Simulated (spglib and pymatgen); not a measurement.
MnAl₂₄Cr: monoclinic, a = 10.5120 Å, b = 7.4168 Å, c = 10.5105 Å, α = 90.00°, β = 90.17°, γ = 90.00°.

Q: Give the spacings of the planes (-1 0 3) and (-1 -2 3) and the angle between them.

A: d(-1 0 3) = 3.327 Å, d(-1 -2 3) = 2.476 Å, angle between normals 41.9°; both lie in the zone [301].

Q: Give the spacings of the planes (011) and (0 -1 3) and the angle between them.

A: d(011) = 6.060 Å, d(0 -1 3) = 3.168 Å, angle between normals 80.1°; both lie in the zone [100].

Q: Give the spacings of the planes (312) and (3 -1 1) and the angle between them.

A: d(312) = 2.710 Å, d(3 -1 1) = 3.031 Å, angle between normals 47.9°; both lie in the zone [1 1 -2].

Structure: Materials Project mp-1221714, relaxed with DFT. Analysis: spglib and pymatgen, 0.01 Å.
